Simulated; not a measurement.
Input and output of a self-consistent single point for MgF₂ (Cmm2, 6 atoms in the cell) (unnamed code).

Method of the run: PBE, PAW files (plane waves; the unnamed code).

The change in words: lattice scaled by 0.98. Reference geometry:
```
MgF2
1.0
    4.59690     0.00000     0.00000
    0.00000     4.59690     0.00000
    0.00000     0.00000     3.03475
Mg F
2 4
Direct
  0.00000   0.00000   0.01648
  0.50000   0.50000   0.50000
  0.30300   0.30300   0.00000
  0.80300   0.19700   0.50000
  0.19700   0.80300   0.50000
  0.69700   0.69700   0.00000
```

Reference input (self-consistent single point, DFT, PBE, plane waves, PAW files): basis.ecutwfc = 30.9 Ry; kpoints.mp_grid.grid = 5 5 7; hamiltonian.xc = pbe; hamiltonian.pseudopotentials = {kind: paw} (the program's default PAW files); scf.occupations.method = fermi_dirac; scf.occupations.width = 0.0037 Ry. This run's input differs from it in these lines:

```diff
@@ -3,5 +3,5 @@
   lattice:
-    - [4.596900, 0.000000, 0.000000]
-    - [0.000000, 4.596900, 0.000000]
-    - [0.000000, 0.000000, 3.034750]
+    - [4.504962, 0.000000, 0.000000]
+    - [0.000000, 4.504962, 0.000000]
+    - [0.000000, 0.000000, 2.974055]
   atoms:
```

Output, abridged:

```
SCF iter   1: F=—  HF=-7092.422151 eV  |F-HF|=—  |Δ(HF+E_count)|=         —  Δρ=1.10e-1  dr2=5.05e0  ethr=3.10e-3  ⟨swp⟩=6.1  Hψ=5218  notcnv=0
all-band conjugate gradients solve this SCF's bands
preconditioner: auto → Resta (q_TF=auto, 2.626 Å⁻¹)
SCF iter   2: F=—  HF=-7091.028413 eV  |F-HF|=—  |Δ(HF+E_count)|=    1.39e0  Δρ=4.96e-2  dr2=1.32e0  ethr=3.10e-3  ⟨swp⟩=3.0  Hψ=2432  notcnv=0  defer=68
   [... lines left out ...]
SCF iter   6: F=—  HF=-7090.762672 eV  |F-HF|=—  |Δ(HF+E_count)|=   8.25e-4  Δρ=1.69e-4  dr2=1.13e-5  ethr=1.21e-6  ⟨swp⟩=2.0  Hψ=1826  notcnv=0  defer=63
SCF iter   7: F=—  HF=-7090.762829 eV  |F-HF|=—  |Δ(HF+E_count)|=   1.58e-4  Δρ=9.25e-5  dr2=2.32e-6  ethr=2.36e-8  ⟨swp⟩=2.1  Hψ=1932  notcnv=0  defer=61
SCF iter   8: F=—  HF=-7090.762829 eV  |F-HF|=—  |Δ(HF+E_count)|=   6.33e-7  Δρ=3.56e-5  dr2=3.48e-7  ethr=4.83e-9  ⟨swp⟩=2.0  Hψ=1807  notcnv=0  defer=61
SCF iter   9: F=-7090.762829 eV  HF=-7090.762829 eV  |F-HF|=2.20e-8  |Δ(HF+E_count)|=   7.33e-8  Δρ=5.28e-6  dr2=1.24e-8  ethr=2.08e-10  ⟨swp⟩=10.3  Hψ=5298  notcnv=0
SCF 1 converged in 9 iterations: F = -7090.762829 eV  dr2 = 1.24e-8
Free energy (F): -7090.762829 eV
Internal energy: -7090.762829 eV  (E = F + TS)
E sigma→0 (E₀):  -7090.762829 eV
Fermi energy:    7.058398 eV
--- Forces (eV/Å), atoms counted from 1 ---
  atom   1  Mg    -0.00000000    -0.00000000    -0.62957232
  atom   2  Mg     0.00000000    -0.00000000     0.01497225
  atom   3  F     -0.11257226    -0.11257226     0.00252506
  atom   4  F     -0.13511534     0.13511534     0.30476976
  atom   5  F      0.13511534    -0.13511534     0.30476976
  atom   6  F      0.11257226     0.11257226     0.00252506
--- Stress (GPa, compression-positive) ---
       14.622172      -0.144239       0.000000
       -0.144239      14.622172       0.000000
        0.000000       0.000000      16.405645
  P = ⅓ Tr σ = 15.2167 GPa (152.167 kbar)
  The stress holds the Pulay correction. Without it, at fixed plane waves, as pw.x and ABINIT print it: P = 14.8259 GPa
```

The run converged in 9 iterations. Against the reference run the free energy rises by 42.5 meV/atom, the pressure goes from 6.85 to 15.22 GPa, the largest force goes from 0.503 to 0.630 eV/Å and the gap on the mesh goes from 7.260 to 7.700 eV.

The starting cell has typed, rounded lattice constants, without a prior relaxation at this level. Its lattice was rescaled by up to half a per cent. One atom was moved a little off its site on purpose. For this run, on top of that: lattice scaled by 0.98. With a pressure of about 15 GPa the cell is away from its equilibrium volume at this level. The unnamed code's pressure includes its estimate of the finite-basis (Pulay) stress.

Keys are those of the unnamed code.
